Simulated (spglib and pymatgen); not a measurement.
# CsLiCl2: one structure

The cell below is in an arbitrary setting: basis, origin, orientation and order of atoms are not standard.

```xyz
8
Lattice="-2.9834 10.9224 -3.0382 -0.0896 10.6105 0.9050 6.4760 -8.4273 0.6724" Properties=species:S:1:pos:R:3 pbc="T T T"
Cl     2.8982     4.8654    -0.3935
Cl     5.5222     2.0428     0.5033
Cl    -0.2950     3.7738    -1.1822
Cl     3.4673     8.7797    -0.5016
Cs     0.3671     7.4776    -1.3752
Cs     2.2361     1.1617    -0.2006
Li    -2.1203    15.1944    -1.9852
Li     4.6338     4.0554     1.3144
```

Task: Find the space group, the conventional cell and the occupied Wyckoff positions.

Result: Tetragonal, point group 4/mmm, Pearson symbol tP8; the primitive cell holds 8 atoms. Sites, in one of the equivalent choices of origin:

Space group P4/nmm, origin choice 1 (No. 129); a = b = 4.901 Å, c = 9.455 Å, α = β = γ = 90.00°

| atom | site | symmetry | x | y | z |
|---|---|---|---|---|---|
| Cs | 2c | 4mm | 0.0000 | 0.5000 | 0.3027 |
| Li | 2c | 4mm | 0.5000 | 0.0000 | 0.0806 |
| Cl | 2c | 4mm | 0.5000 | 0.0000 | 0.3286 |
| Cl | 2a | -4m2 | 0.0000 | 0.0000 | 0.0000 |

Coordinates from mp-23364 of the Materials Project (computed, not measured). By spglib and pymatgen, symprec 0.01 Å.
